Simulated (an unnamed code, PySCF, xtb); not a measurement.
Homolysis of single bonds, series SiH2(OH)-X. Gas-phase values, no solvent. One relaxed conformer stands for each flexible species; it need not be the lowest. Strings in code marks are SMILES.

Quantity: homolytic bond dissociation enthalpy at 298 K (no spin–orbit term), in kJ/mol. Thermal and zero-point terms are GFN2-xTB rigid-rotor harmonic values (xtb).

Level 1: PBE0-D4/def2-TZVP (PySCF)
Level 2: frozen-core MP2/def2-TZVPP // PBE0-D4/def2-TZVP (unnamed code)
Level 3: PBE/6-31G* // PBE0-D4/def2-TZVP (PySCF)
Level 4: HF/STO-3G // PBE0-D4/def2-TZVP (PySCF)

```
species                                                                                                 level 1  level 2  level 3  level 4
------------------------------------------------------------------------------------------------------  -------  -------  -------  -------
Si–O bond of `C[SiH2]O` (C–Si–O–H torsion 70°), giving `C[SiH2]` and `[OH]`                               506.4    549.5    499.0        …
O–Si bond of `O[SiH3]`, giving `[OH]` and `[SiH3]`                                                        495.6    538.1    487.8    323.5
C–Si bond of `CC[SiH2]O` (C–C–Si–O torsion -58°, C–Si–O–H torsion -73°), giving `O[SiH2]` and `[CH2]C`        …    379.3        …    383.7
O–Si bond of `O[SiH2]Br` (H–O–Si–Br torsion 59°), giving `[OH]` and `[SiH2]Br`                            509.1    554.4    502.9    316.8
O–Si bond of `O[SiH2]Cl` (H–O–Si–Cl torsion 61°), giving `[OH]` and `[SiH2]Cl`                            516.2    561.2        …        …
```

Some entries are withheld; supply them.


- Si–O bond of `C[SiH2]O` (C–Si–O–H torsion 70°), giving `C[SiH2]` and `[OH]`, level 4: 332.7
- C–Si bond of `CC[SiH2]O` (C–C–Si–O torsion -58°, C–Si–O–H torsion -73°), giving `O[SiH2]` and `[CH2]C`, level 1: 355.5
- C–Si bond of `CC[SiH2]O` (C–C–Si–O torsion -58°, C–Si–O–H torsion -73°), giving `O[SiH2]` and `[CH2]C`, level 3: 354.2
- O–Si bond of `O[SiH2]Cl` (H–O–Si–Cl torsion 61°), giving `[OH]` and `[SiH2]Cl`, level 3: 510.8
- O–Si bond of `O[SiH2]Cl` (H–O–Si–Cl torsion 61°), giving `[OH]` and `[SiH2]Cl`, level 4: 323.2
